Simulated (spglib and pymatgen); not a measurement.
This cell was written in a non-standard basis with a shifted origin.

```
CELL_PARAMETERS angstrom
      1.87293    14.30439    -6.38107
      6.12267    -3.74004     4.04857
      5.35881   -11.90365     3.24991
ATOMIC_POSITIONS crystal
  Al 0.33458 0.28446 0.47401
  Al 0.08458 0.03446 0.72401
  Al 0.58458 0.53446 0.72401
  Al 0.08458 0.03446 0.47401
  Al 0.58458 0.53446 0.97401
  Al 0.33458 0.28446 0.97401
  O  0.17444 0.62842 0.06387
  O  0.61908 0.28446 0.50851
  O  0.49062 0.94460 0.71991
  O  0.15076 0.96418 0.70033
  O  0.49062 0.94460 0.38005
  O  0.17444 0.62842 0.71991
  O  0.17854 0.25668 0.41193
  O  0.49472 0.30814 0.04429
  O  0.51840 0.59654 0.75179
  O  0.05008 0.85346 0.15501
  O  0.83458 0.49996 0.72401
  O  0.83458 0.28856 0.06387
  O  0.83458 0.28856 0.38005
  O  0.17854 0.25668 0.75179
  O  0.49472 0.30814 0.70033
  O  0.83458 0.49996 0.50851
  Sr 0.83458 0.79182 0.72401
  Sr 0.34194 0.26974 0.73873
  Sr 0.32722 0.28446 0.21665
  Sr 0.83458 0.79182 0.21665
  W  0.83458 0.28446 0.72401
```

Question: What is the symmetry of this crystal? Give space group, standard cell and sites.

Answer: Cubic, point group -43m, Pearson symbol cI54; the primitive cell holds 27 atoms. Sites, in one of the equivalent choices of origin:

Space group I-43m (No. 217); a = b = c = 9.513 Å, α = β = γ = 90.00°

```csv
atom,site,symmetry,x,y,z
Sr,8c,.3m,0.2463,0.2463,0.2463
Al,12d,-4..,0.0000,0.2500,0.5000
W,2a,-43m,0.0000,0.0000,0.0000
O,24g,..m,0.1581,0.1581,0.4980
O,8c,.3m,0.3922,0.3922,0.3922
```

Coordinates from mp-19259 of the Materials Project (computed, not measured). Worked out with spglib and pymatgen to 0.01 Å.
